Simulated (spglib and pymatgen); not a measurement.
A powder of LaGeRu is tetragonal.

Simulated powder pattern, Cu Kα, λ = 1.54184 Å (kinematic, ideal powder, no thermal factors, no anomalous dispersion; the 18 strongest lines at most, above 1 %, up to 2θ = 90°):

| 2θ (°) | I/Imax (%) |
|---|---|
| 12.56 | 49 |
| 24.07 | 17 |
| 29.08 | 19 |
| 31.79 | 40 |
| 32.73 | 55 |
| 38.31 | 9.3 |
| 38.90 | 100 |
| 41.60 | 64 |
| 43.62 | 8.5 |
| 53.91 | 26 |
| 56.35 | 23 |
| 57.82 | 11 |
| 60.28 | 21 |
| 69.78 | 7.7 |
| 72.42 | 21 |
| 74.10 | 29 |
| 85.14 | 7.2 |
| 87.14 | 6.8 |

Question: Index the lines and give the lattice centring and cell parameters.

Answer: Centring P, a = b = 4.3423 Å, c = 7.0483 Å, α = β = γ = 90.00°. Lines: 12.56° (001), 24.07° (101), 29.08° (110), 31.79° (111), 32.73° (102), 38.31° (003), 38.90° (112), 41.60° (200), 43.62° (201), 53.91° (212), 56.35° (104), 57.82° (203), 60.28° (220), 69.78° (311), 72.42° (214), 74.10° (312), 85.14° (322), 87.14° (304). The structure behind the pattern has space group P4/nmm, origin choice 1 (No. 129); the lines alone need not fix it.

Structure: Materials Project mp-19898, relaxed with DFT. By spglib and pymatgen, symprec 0.01 Å.
